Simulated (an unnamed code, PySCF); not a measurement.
Gas-phase reaction (SMILES): C[O][Ge]([F])([F])[F] + [H][H] (H2) → [F][GeH]([F])[F] [trifluorogermane] + CO (CH4O) [methanol]; hydrogen cleaves one Ge-O bond, a model of a ligand-exchange step.

Each molecule is optimised on its own at B3LYP-D3(BJ)/def2-TZVP (unnamed code), one conformer each, not searched for the lowest. Correlated levels leave the core frozen unless marked. Spin-orbit coupling is left out. Frozen are the shells of the preceding noble gas and the d and f shells that filled before the atom's block. Non-relativistic. CBS marks a two-point X^-3 extrapolation of the correlation energy; Hartree-Fock from the larger set. Thermal terms are rigid-rotor harmonic-oscillator values from B3LYP-D3(BJ) frequencies (unnamed code or PySCF) at 298.15 K and 1 atm. 1 Eh = 627.5095 kcal/mol.

```json
[
 {"species": "C[O][Ge]([F])([F])[F]", "E, CCSD(T)/CBS(cc-pVTZ,cc-pVQZ) (unnamed code) (Eh)": "-2490.06418", "E, PBE-D3(BJ)/def2-TZVPD (unnamed code + dftd3) (Eh)": "-2491.26465", "H - E (Eh)": "0.05823"},
 {"species": "[H][H] (H2)", "E, CCSD(T)/CBS(cc-pVTZ,cc-pVQZ) (unnamed code) (Eh)": "-1.17450", "E, PBE-D3(BJ)/def2-TZVPD (unnamed code + dftd3) (Eh)": "-1.16598", "H - E (Eh)": "0.01336"},
 {"species": "[F][GeH]([F])[F]", "E, CCSD(T)/CBS(cc-pVTZ,cc-pVQZ) (unnamed code) (Eh)": "-2375.62024", "E, PBE-D3(BJ)/def2-TZVPD (unnamed code + dftd3) (Eh)": "-2376.79440", "H - E (Eh)": "0.02081"},
 {"species": "CO (CH4O)", "E, CCSD(T)/CBS(cc-pVTZ,cc-pVQZ) (unnamed code) (Eh)": "-115.60979", "E, PBE-D3(BJ)/def2-TZVPD (unnamed code + dftd3) (Eh)": "-115.63404", "H - E (Eh)": "0.05533"}
]
```

Task: Work out ΔE and ΔH at 298.15 K at the first level, then ΔH at the second.

Result: 
1. ΔE = [(-2375.62024) + (-115.60979)] - [(-2490.06418) + (-1.17450)] = 0.00865 Eh = 5.4 kcal/mol at CCSD(T)/CBS(cc-pVTZ,cc-pVQZ).
2. The terms H - E add up to 0.00455 Eh, so ΔH = (0.00865 + (0.00455))×627.5095 = 8.3 kcal/mol.
3. At PBE-D3(BJ)/def2-TZVPD the same steps give ΔE = 1.4 and ΔH = 4.2 kcal/mol, a shift of -4.1 from the first level.
4. These values are not checked against measurement here, since the tables used lack a sound gas-phase enthalpy of formation for at least one species.
